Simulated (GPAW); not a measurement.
# How the smearing moves the magnetism of 1 ML Fe on Rh(001), 2 substrate layers

Wanted: the cheapest choice of the smearing that holds the magnetic results of 1 ML Fe on Rh(001), 2 substrate layers.

Main program and level: GPAW 26.7.0; PBE; plane waves with GPAW's PAW setups, scalar-relativistic.

### Step 1. Set-up

The cell holds 3 atoms: 2 Rh and 1 Fe. Its edges and angles: a = 2.684 Å, b = 2.684 Å, c = 17.678 Å, α = 90.0°, β = 90.0°, γ = 90.0°. pseudomorphic film on the substrate's lattice, hard-sphere layer spacings, unrelaxed, 14 A of vacuum. Vacuum lies along c.

### Step 2. Rung 1 (width 0.4 eV), start ferro +

A wide smearing converges easily but acts like a high temperature on the moments; each rung narrows it.

order1.py

```python
import json
import numpy as np
from ase import Atoms
from ase.parallel import paropen, parprint
from gpaw import GPAW

atoms = Atoms(['Rh', 'Rh', 'Fe'],
    cell=[[2.683965, 0.0, 0.0],
         [0.0, 2.683965, 0.0],
         [0.0, 0.0, 17.677872]],
    scaled_positions=[[0.0, 0.0, 0.395975],
         [0.5, 0.5, 0.503333],
         [0.0, 0.0, 0.604025]],
    pbc=True,
    magmoms=[0.0, 0.0, 2.8])
atoms.calc = GPAW(mode={'name': 'pw', 'ecut': 550},
    xc='PBE',
    kpts={'size': (10, 10, 1), 'gamma': True},
    occupations={'name': 'fermi-dirac', 'width': 0.4},
    convergence={'density': 1e-05, 'energy': 1e-05},
    maxiter=200,
    symmetry={'tolerance': 1e-4},
    txt='order1.txt')
e = atoms.get_potential_energy(force_consistent=True)
res = {'free_energy': e, 'energy_sigma0': atoms.get_potential_energy(), 'fermi_energy': atoms.calc.get_fermi_level()}
res['moments'] = atoms.get_magnetic_moments().tolist()
res['total'] = atoms.get_magnetic_moment()
parprint('site moments (muB):', np.round(res['moments'], 3))
parprint(f"total moment: {res['total']:.3f} muB")
parprint(f'free energy: {e:.6f} eV')
atoms.calc.write('order1.gpw')
with paropen('results.json', 'w') as f:
    json.dump(res, f)
```

Started as:

```
OMP_NUM_THREADS=1 mpirun -n 2 gpaw python order1.py > order1.log
```

Log:

```text
site moments (muB): [-0.022  0.16   2.652]
total moment: 2.951 muB
free energy: -22.759913 eV

--- order1.txt ---
Input parameters:
  mode=PW(ecut=550),
  convergence={'density': 1e-05, 'energy': 1e-05},
  kpts=MonkhorstPack(size=(10, 10, 1), gamma=True),
  maxiter=200,
  occupations=Occupations(name='fermi-dirac', width=0.4),
  symmetry=Symmetry(tolerance=0.0001),
  xc=XC(name='PBE')

Diagonalizing LCAO Hamiltonian
Converting LCAO to pw mode
   .------.
  /|      |
 * |      |
 | |      |
 | |      |
 | |      |
 | |      |
 | |      |
 | |      |
 | |      |
 | |      |
 Fe|      |
 | | Rh   |
 | |      |
 | |      |
 Rh|      |
 | |      |
 | |      |
 | |      |
 | |      |
 | |      |
 | |      |
 | .------.
 |/      /
 *------*

Atoms  # Å, Bohr magnetons
|   | symbol |        x |        y |         z |    initial magnetic moments |
|---|--------|----------|----------|-----------|-----------------------------|
| 0 |     Rh | 0.000000 | 0.000000 |  6.999995 | ( 0.0000,  0.0000,  0.0000) |
| 1 |     Rh | 1.341983 | 1.341983 |  8.897856 | ( 0.0000,  0.0000,  0.0000) |
| 2 |     Fe | 0.000000 | 0.000000 | 10.677877 | ( 0.0000,  0.0000,  2.8000) |

Unit cell  # Å
| periodic |        x |        y |         z |   lengths |    angles |
|----------|----------|----------|-----------|-----------|-----------|
|      yes | 2.683965 | 0.000000 |  0.000000 |  2.683965 | 90.000000 |
|      yes | 0.000000 | 2.683965 |  0.000000 |  2.683965 | 90.000000 |
|      yes | 0.000000 | 0.000000 | 17.677872 | 17.677872 | 90.000000 |

Number of symmetries: 8

BZ-sampling:
  Number of BZ points: 100
  Number of IBZ points: 21

  Monkhorst-Pack size: [10, 10, 1]
  Monkhorst-Pack shift: [0.05, 0.05, 0.0]

Plane wave coefficients: 3764
Cutoff: 550.0 eV

Spin-components: 2 (collinear spins)
Bands:           29
Projectors:      18
Spin-degeneracy: 1
Datatype:        complex128

Parallelization:
  kpt:    2
  domain: 1
  band:   1

Density:
  Valence electrons: 38.0
  Components: 2
  Grid points: [15 15 96]
  Charge: 0.0  # |e|

Potential:
  Grid points: [15 15 96]

[... setups left out ...]
Reference energy: -294888.748600  # eV

eigensolver:
  PPCG
  Converge bands: occupied
  niter=2

density mixing:
  MSR1-Mixer
  Pratt-step length: 0.05
  Maximum mixing coefficient: 0.75
  Old densities: 10
  SVD Regularization: 0.005
  Good broyden scale: 1.0
  Trust region scale: 1.0
  Backstep threshold: 4.0
  History deletion threshold: 6.0
  Fourier metric: weight=20.0, sigma=0.015

occupation numbers:
  Fermi-Dirac:
    width: 0.4000  # eV

poisson solver:
  ecut: 4400.0  # eV

xc functional:
  name: PBE with 2 nearest neighbor stencil

convergence criteria:
- Maximum integral of absolute [dens]ity change: 1e-05 electrons / valence electron
- Maximum [total energy] change in last 3 cyles: 1e-05 eV / valence electron
- Maximum integral of absolute [eigenst]ate change: 4e-08 eV^2 / valence electron
maximum number of iterations: 200

SCF iterations
|iter     |      energy | eigst |  dens |  magmom |
|---------|-------------|-------|-------|---------|
|iter:   1|       0s |  -25.491259 | +0.23 |       |  +2.8037|
|iter:   2|       1s |  -31.116936 | -0.69 | -0.67 |  +2.7184|
|iter:   3|       2s |  -22.676030 | -1.19 | -0.72 |  +2.7368|
|iter:   4|       3s |  -23.280910 | -1.47 | -1.12 |  +2.7543|
|iter:   5|       4s |  -21.844714 | -1.83 | -0.85 |  +2.7125|
|iter:   6|       5s |  -21.774847 | -1.94 | -1.29 |  +2.7084|
|iter:   7|       6s |  -21.461745 | -1.75 | -1.26 |  +2.6967|
|iter:   8|       7s |  -21.450034 | -2.97 | -1.66 |  +2.6989|
|iter:   9|       8s |  -21.447342 | -2.85 | -1.72 |  +2.7062|
|iter:  10|       9s |  -21.446722 | -4.00 | -1.85 |  +2.7097|
|iter:  11|       9s |  -21.463263 | -3.33 | -1.90 |  +2.7230|
|iter:  12|      10s |  -21.478071 | -3.28 | -2.03 |  +2.7548|
|iter:  13|      11s |  -21.494747 | -3.78 | -2.26 |  +2.8099|
|iter:  14|      12s |  -21.495904 | -3.77 | -2.14 |  +2.8884|
|iter:  15|      13s |  -21.503504 | -4.40 | -2.77 |  +2.9392|
|iter:  16|      14s |  -21.501525 | -4.69 | -2.74 |  +2.9452|
|iter:  17|      15s |  -21.501404 | -5.02 | -3.06 |  +2.9493|
|iter:  18|      16s |  -21.501026 | -5.67 | -3.40 |  +2.9496|
|iter:  19|      17s |  -21.501254c| -6.43 | -3.61 |  +2.9502|
|iter:  20|      18s |  -21.501063c| -6.57 | -3.85 |  +2.9504|
|iter:  21|      19s |  -21.501014c| -6.79 | -4.02 |  +2.9507|
|iter:  22|      20s |  -21.501020c| -7.79c| -4.68 |  +2.9506|
|iter:  23|      20s |  -21.501003c| -7.82c| -4.87 |  +2.9507|
|iter:  24|      21s |  -21.501004c| -8.08c| -5.20c|  +2.9508|

Converged in 24 steps
Energy contributions relative to reference atoms: (reference = -294888.748600)

Energy contributions:
  Kinetic:           6.554849
  Coulomb:          -8.824865
  Zero:             -0.195165
  External:          0.000000
  Xc:              -17.776915
  Entropy:          -2.517818
  Spinorbit:         0.000000
  ----------------------------
  Free energy:     -22.759913
  Extrapolated:    -21.501004

dipole moment: (-14.533621, -14.533621, 0.039287)  # |e|*Ang

Total magnetic moment: (0.000000, 0.000000, 2.950779)

Local magnetic moments
|        x |        y |         z |
|----------|----------|-----------|
| 0.000000 | 0.000000 | -0.021910 |  # Rh   0
| 0.000000 | 0.000000 |  0.160370 |  # Rh   1
| 0.000000 | 0.000000 |  2.652173 |  # Fe   2

Fermi level: 0.337
Eigenvalues  # (at kpt = [0.000, 0.000, 0.000])
| band index |      eig [eV] | occ [0-1] |      eig [eV] | occ [0-1] |
|------------|---------------|-----------|---------------|-----------|
|          0 |       -46.443 |     1.000 |       -46.286 |     1.000 |
|        ... |               |           |               |           |
|         12 |        -2.194 |     0.998 |        -1.736 |     0.994 |
|         13 |        -2.194 |     0.998 |        -1.178 |     0.978 |
|         14 |        -1.922 |     0.996 |        -0.760 |     0.939 |
|         15 |        -1.207 |     0.979 |        -0.078 |     0.738 |
|         16 |        -1.092 |     0.973 |         0.194 |     0.588 |
|         17 |        -1.056 |     0.970 |         0.194 |     0.588 |
|         18 |        -1.056 |     0.970 |         0.421 |     0.448 |
|         19 |        -0.033 |     0.716 |         0.602 |     0.340 |
|         20 |         0.244 |     0.558 |         0.790 |     0.244 |
|         21 |         0.637 |     0.321 |         1.631 |     0.038 |
|         22 |         0.637 |     0.321 |         1.631 |     0.038 |
|         23 |         0.822 |     0.229 |         2.012 |     0.015 |
|         24 |         2.227 |     0.009 |         2.467 |     0.005 |
|         25 |         4.669 |     0.000 |         4.711 |     0.000 |
|         26 |         5.473 |     0.000 |         5.509 |     0.000 |
|        ... |               |           |               |           |
|         28 |         8.612 |     0.000 |         8.689 |     0.000 |

No gap
No difference between direct/indirect transitions
```

Run time: 25 s. Hardware: 2 MPI ranks of AMD EPYC 9R45, shared host; peak memory 0.53 GiB; 50 s of CPU time.

Spin moment in the augmentation sphere by atom:

```tsv
atom	spin moment in the augmentation sphere (μB)
Rh1	-0.02
Rh2	0.16
Fe3	2.65
```

Numbers from this step:

```
magnetization : 2.951 μB
final state   : ferromagnetic
```

After 24 cycles the largest moment stands at 2.65 μB.

### Step 3. Rung 1 (width 0.4 eV), start antiferro q=(0,1/2,0) +-

The second start gives the energy difference between the two end states, the quantity that is followed up the ladder. Its q is in fractions of the reciprocal vectors of the first run's cell.

order2.py

```python
import json
import numpy as np
from ase import Atoms
from ase.parallel import paropen, parprint
from gpaw import GPAW

atoms = Atoms(['Rh', 'Rh', 'Rh', 'Rh', 'Fe', 'Fe'],
    cell=[[2.683965, 0.0, 0.0],
         [0.0, 5.36793, 0.0],
         [0.0, 0.0, 17.677872]],
    scaled_positions=[[0.0, 0.0, 0.395975],
         [0.0, 0.5, 0.395975],
         [0.5, 0.25, 0.503333],
         [0.5, 0.75, 0.503333],
         [0.0, 0.0, 0.604025],
         [0.0, 0.5, 0.604025]],
    pbc=True,
    magmoms=[0.0, 0.0, 0.0, 0.0, 2.8, -2.8])
atoms.calc = GPAW(mode={'name': 'pw', 'ecut': 550},
    xc='PBE',
    kpts={'size': (10, 5, 1), 'gamma': True},
    occupations={'name': 'fermi-dirac', 'width': 0.4},
    convergence={'density': 1e-05, 'energy': 1e-05},
    maxiter=200,
    symmetry={'tolerance': 1e-4},
    txt='order2.txt')
e = atoms.get_potential_energy(force_consistent=True)
res = {'free_energy': e, 'energy_sigma0': atoms.get_potential_energy(), 'fermi_energy': atoms.calc.get_fermi_level()}
res['moments'] = atoms.get_magnetic_moments().tolist()
res['total'] = atoms.get_magnetic_moment()
parprint('site moments (muB):', np.round(res['moments'], 3))
parprint(f"total moment: {res['total']:.3f} muB")
parprint(f'free energy: {e:.6f} eV')
atoms.calc.write('order2.gpw')
with paropen('results.json', 'w') as f:
    json.dump(res, f)
```

Started as:

```
OMP_NUM_THREADS=1 mpirun -n 2 gpaw python order2.py > order2.log
```

Log:

```text
site moments (muB): [ 0.088 -0.088 -0.    -0.     2.616 -2.616]
total moment: 0.000 muB
free energy: -45.526358 eV

--- order2.txt ---
Input parameters:
  mode=PW(ecut=550),
  convergence={'density': 1e-05, 'energy': 1e-05},
  kpts=MonkhorstPack(size=(10, 5, 1), gamma=True),
  maxiter=200,
  occupations=Occupations(name='fermi-dirac', width=0.4),
  symmetry=Symmetry(tolerance=0.0001),
  xc=XC(name='PBE')

Diagonalizing LCAO Hamiltonian
Converting LCAO to pw mode
    .------.
   /|      |
  / |      |
 *  |      |
 |  |      |
 |  |      |
 |  |      |
 |  |      |
 |  |      |
[...]
| Fe      |
[...]
Fe |  Rh  |
 |  |Rh    |
[...]
| Rh      |
 Rh |      |
[...]
|  |      |
 |  |      |
 |  |      |
 |  |      |
 |  .------.
 | /      /
 |/      /
 *------*

Atoms  # Å, Bohr magnetons
|   | symbol |        x |        y |         z |    initial magnetic moments |
|---|--------|----------|----------|-----------|-----------------------------|
| 0 |     Rh | 0.000000 | 0.000000 |  6.999995 | ( 0.0000,  0.0000,  0.0000) |
| 1 |     Rh | 0.000000 | 2.683965 |  6.999995 | ( 0.0000,  0.0000,  0.0000) |
| 2 |     Rh | 1.341983 | 1.341983 |  8.897856 | ( 0.0000,  0.0000,  0.0000) |
| 3 |     Rh | 1.341983 | 4.025948 |  8.897856 | ( 0.0000,  0.0000,  0.0000) |
| 4 |     Fe | 0.000000 | 0.000000 | 10.677877 | ( 0.0000,  0.0000,  2.8000) |
| 5 |     Fe | 0.000000 | 2.683965 | 10.677877 | ( 0.0000,  0.0000, -2.8000) |

Number of symmetries: 4

BZ-sampling:
  Number of BZ points: 50
  Number of IBZ points: 18

  Monkhorst-Pack size: [10, 5, 1]
[...]
Converged in 27 steps
Energy contributions relative to reference atoms: (reference = -589777.497201)

Energy contributions:
  Kinetic:          11.260274
  Coulomb:         -16.160547
  Zero:             -0.382802
  External:          0.000000
  Xc:              -35.213466
  Entropy:          -5.029817
  Spinorbit:         0.000000
  ----------------------------
  Free energy:     -45.526358
  Extrapolated:    -43.011450

dipole moment: (-29.077106, -29.077143, 0.081789)  # |e|*Ang

Total magnetic moment: (0.000000, 0.000000, 0.000004)

Local magnetic moments
|        x |        y |         z |
|----------|----------|-----------|
| 0.000000 | 0.000000 |  0.088438 |  # Rh   0
| 0.000000 | 0.000000 | -0.088439 |  # Rh   1
| 0.000000 | 0.000000 | -0.000000 |  # Rh   2
| 0.000000 | 0.000000 | -0.000000 |  # Rh   3
| 0.000000 | 0.000000 |  2.616131 |  # Fe   4
| 0.000000 | 0.000000 | -2.616127 |  # Fe   5

Fermi level: 0.353
Eigenvalues  # (at kpt = [0.000, 0.000, 0.000])
| band index |      eig [eV] | occ [0-1] |      eig [eV] | occ [0-1] |
|------------|---------------|-----------|---------------|-----------|
|          0 |       -46.512 |     1.000 |       -46.512 |     1.000 |
|        ... |               |           |               |           |
|         30 |        -1.240 |     0.982 |        -1.240 |     0.982 |
|         31 |        -1.144 |     0.977 |        -1.144 |     0.977 |
|         32 |        -0.998 |     0.967 |        -0.998 |     0.967 |
|         33 |        -0.224 |     0.809 |        -0.224 |     0.809 |
[...]
|         43 |         1.254 |     0.095 |         1.254 |     0.095 |
|         44 |         1.593 |     0.043 |         1.593 |     0.043 |
|         45 |         1.662 |     0.037 |         1.662 |     0.037 |
|        ... |               |           |               |           |
|         49 |         4.492 |     0.000 |         4.492 |     0.000 |

No gap
No difference between direct/indirect transitions
```

Run time: 91 s. Hardware: 2 MPI ranks; peak memory 0.84 GiB.

Spin moment in the augmentation sphere by atom:

```tsv
atom	spin moment in the augmentation sphere (μB)
Rh1	0.09
Rh2	-0.09
Rh3	0.00
Rh4	0.00
Fe5	2.62
Fe6	-2.62
```

This step gave:

* magnetization: 0 μB
* final state: antiferromagnetic

This start lies -3.3 meV a seeded atom from the first; its largest moment is 2.62 μB.

### Step 4. Rung 2 (width 0.2 eV), start ferro +

order1.py is the script of step 2 with these lines changed:

```diff
@@ -18,3 +18,3 @@
     kpts={'size': (10, 10, 1), 'gamma': True},
-    occupations={'name': 'fermi-dirac', 'width': 0.4},
+    occupations={'name': 'fermi-dirac', 'width': 0.2},
     convergence={'density': 1e-05, 'energy': 1e-05},
```

Started as:

```
OMP_NUM_THREADS=1 mpirun -n 2 gpaw python order1.py > order1.log
```

Log:

```text
site moments (muB): [-0.093  0.257  2.861]
total moment: 3.179 muB
free energy: -21.780710 eV

--- order1.txt ---
Input parameters:
  mode=PW(ecut=550),
  convergence={'density': 1e-05, 'energy': 1e-05},
  kpts=MonkhorstPack(size=(10, 10, 1), gamma=True),
  maxiter=200,
  occupations=Occupations(name='fermi-dirac', width=0.2),
  symmetry=Symmetry(tolerance=0.0001),
  xc=XC(name='PBE')

Diagonalizing LCAO Hamiltonian
[...]
|         15 |        -1.371 |     1.000 |         0.007 |     0.839 |
[...]
|         24 |         2.255 |     0.000 |         2.507 |     0.000 |
|         25 |         4.649 |     0.000 |         4.692 |     0.000 |
|         26 |         5.483 |     0.000 |         5.521 |     0.000 |
|        ... |               |           |               |           |
|         28 |         8.613 |     0.000 |         8.692 |     0.000 |

No gap
No difference between direct/indirect transitions

[key lines of the parts left out:]
Free energy:     -21.780710
Converged in 23 steps
dipole moment: (-14.539075, -14.539075, 0.051752)  # |e|*Ang
Fermi level: 0.338
```

Wall time 24 s (2 MPI ranks); peak memory 0.53 GiB; 48 s of CPU time.

This step gave:

```yaml
magnetization: 3.179 μB
final_state: ferromagnetic
largest_moment: 2.861 μB
```

The largest moment moves by +0.21 μB from rung 1, at 0.96 times its CPU time.

### Step 5. Rung 2 (width 0.2 eV), start antiferro q=(0,1/2,0) +-

order2.py is the script of step 3 with these lines changed:

```diff
@@ -21,3 +21,3 @@
     kpts={'size': (10, 5, 1), 'gamma': True},
-    occupations={'name': 'fermi-dirac', 'width': 0.4},
+    occupations={'name': 'fermi-dirac', 'width': 0.2},
     convergence={'density': 1e-05, 'energy': 1e-05},
```

Started as:

```
OMP_NUM_THREADS=1 mpirun -n 2 gpaw python order2.py > order2.log
```

Log:

```text
site moments (muB): [ 0.203 -0.203 -0.    -0.     2.795 -2.795]
total moment: -0.000 muB
free energy: -43.587593 eV

--- order2.txt ---
Input parameters:
  mode=PW(ecut=550),
  convergence={'density': 1e-05, 'energy': 1e-05},
  kpts=MonkhorstPack(size=(10, 5, 1), gamma=True),
  maxiter=200,
  occupations=Occupations(name='fermi-dirac', width=0.2),
  symmetry=Symmetry(tolerance=0.0001),
  xc=XC(name='PBE')

[...]
|         34 |        -0.052 |     0.895 |        -0.052 |     0.895 |
[...]
|         44 |         1.595 |     0.002 |         1.595 |     0.002 |
|         45 |         1.753 |     0.001 |         1.753 |     0.001 |
|         46 |         2.350 |     0.000 |         2.350 |     0.000 |
|        ... |               |           |               |           |
|         49 |         4.451 |     0.000 |         4.451 |     0.000 |

No gap
No difference between direct/indirect transitions

[key lines of the parts left out:]
Free energy:     -43.587593
Converged in 28 steps
dipole moment: (-29.096881, -29.096907, 0.110082)  # |e|*Ang
Fermi level: 0.377
```

Elapsed: 91 s, on 2 MPI ranks; peak memory 0.84 GiB; 3 min of CPU time.

This step gave:

* magnetization: 0 μB
* final state: antiferromagnetic
* largest moment: 2.795 μB

This start lies -13.1 meV a seeded atom from the first, a change of -9.8 meV since rung 1; its largest moment is 2.79 μB.

### Step 6. Rung 3 (width 0.1 eV), start ferro +

order1.py is the script of step 4 with these lines changed:

```diff
@@ -18,3 +18,3 @@
     kpts={'size': (10, 10, 1), 'gamma': True},
-    occupations={'name': 'fermi-dirac', 'width': 0.2},
+    occupations={'name': 'fermi-dirac', 'width': 0.1},
     convergence={'density': 1e-05, 'energy': 1e-05},
```

Started as:

```
OMP_NUM_THREADS=1 mpirun -n 2 gpaw python order1.py > order1.log
```

Log:

```text
site moments (muB): [-0.221  0.255  2.885]
total moment: 3.064 muB
free energy: -21.517237 eV

--- order1.txt ---
Input parameters:
  mode=PW(ecut=550),
  convergence={'density': 1e-05, 'energy': 1e-05},
  kpts=MonkhorstPack(size=(10, 10, 1), gamma=True),
  maxiter=200,
  occupations=Occupations(name='fermi-dirac', width=0.1),
  symmetry=Symmetry(tolerance=0.0001),
  xc=XC(name='PBE')

Diagonalizing LCAO Hamiltonian
[...]
|         15 |        -1.386 |     1.000 |        -0.004 |     0.965 |
[...]
|         24 |         2.267 |     0.000 |         2.517 |     0.000 |
|         25 |         4.646 |     0.000 |         4.693 |     0.000 |
|         26 |         5.488 |     0.000 |         5.532 |     0.000 |
|        ... |               |           |               |           |
|         28 |         8.618 |     0.000 |         8.697 |     0.000 |

No gap
No difference between direct/indirect transitions

[key lines of the parts left out:]
Free energy:     -21.517237
Converged in 27 steps
dipole moment: (-14.540268, -14.540268, 0.057475)  # |e|*Ang
Fermi level: 0.329
```

Wall time 28 s (2 MPI ranks); peak memory 0.53 GiB; 55 s of CPU time.

Read from the output:

| Item | Value |
| --- | --- |
| magnetization | 3.064 μB |
| final state | ferromagnetic |
| largest moment | 2.885 μB |

The largest moment moves by +0.02 μB from rung 2, at 1.1 times its CPU time.

[end of part 1 of 2]

[Logs and program files are shortened in this print: banners, set-up blocks, solver, clock and traceback lines can be left out without a mark of their own.]

[Logs are printed without paths, hosts, clocks, repeated set-up lines and the standing remarks that a program may print on its own settings, such as how far it seeks lower states.]

[Hosts, paths, dates, database ids (printed as entryN), source tags and the programs' standing remarks are cut or masked in the printed files.]

[Where a cell is said to come from a database of computed structures, the database is the Materials Project.]
